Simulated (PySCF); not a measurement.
Gas-phase reaction: Ga(CH₃)₂NH₂ + NH₂ → GaNH₂ + 5 H + CH₃CN

Energies from PySCF, thermal terms from the rigid-rotor harmonic-oscillator model, ideal gas at 1 bar. † marks an energy on the PBE0/def2-TZVP geometry and frequencies; other levels use their own. MP2 freezes the core. 6-31G* has spherical d functions here. Open shells (unrestricted): NH₂ (multiplicity 2), H (multiplicity 2); the rest are closed-shell singlets. B3LYP is the form with VWN-RPA correlation. Ga: all electrons, no relativistic terms. Methyl groups turn as free rotors in Ga(CH₃)₂NH₂. Ga(CH₃)₂NH₂, GaNH₂: computed as isolated molecules; such fragments, hydroxides, amides, oligomers or adducts are transient or little studied in the gas. MP2 isn't extrapolated to the basis-set limit; its ΔH°(298 K) is 1004.4 kJ in def2-SVP and 1074.8 kJ in def2-TZVPP. The harmonic model lacks anharmonicity and excited electronic states, which grow with temperature; levels with a mode under 35 cm⁻¹ are left out.

| level | ΔE electronic, kJ | ΔH°(298 K), kJ | ΔS°(298 K), J/K | ΔG°(2500 K), kJ |
|---|---|---|---|---|
| B3LYP/6-31G* | 1191 | 1089 | 515 | -314 |
| BLYP/def2-TZVP† | 1154 | 1053 | 517 | -351 |
| M06-2X/def2-TZVP† | 1212 | 1111 | 517 | -294 |
| MP2/def2-SVP† | 1105 | 1004 | 517 | -400 |
| MP2/def2-TZVPP† | 1176 | 1075 | 517 | -330 |
| PBE/def2-SVP | 1152 | 1054 | 516 | -345 |
| PBE/def2-TZVP† | 1169 | 1068 | 517 | -336 |
| PBE0/def2-QZVP† | 1218 | 1118 | 517 | -287 |
| PBE0/def2-TZVP | 1209 | 1108 | 517 | -296 |
| r2SCAN/def2-TZVP† | 1241 | 1140 | 517 | -265 |
| ωB97X-V/def2-TZVP† | 1235 | 1134 | 517 | -271 |
ΔH° is lowest at MP2/def2-SVP† and highest at r2SCAN/def2-TZVP†. No reference value is set beside these.
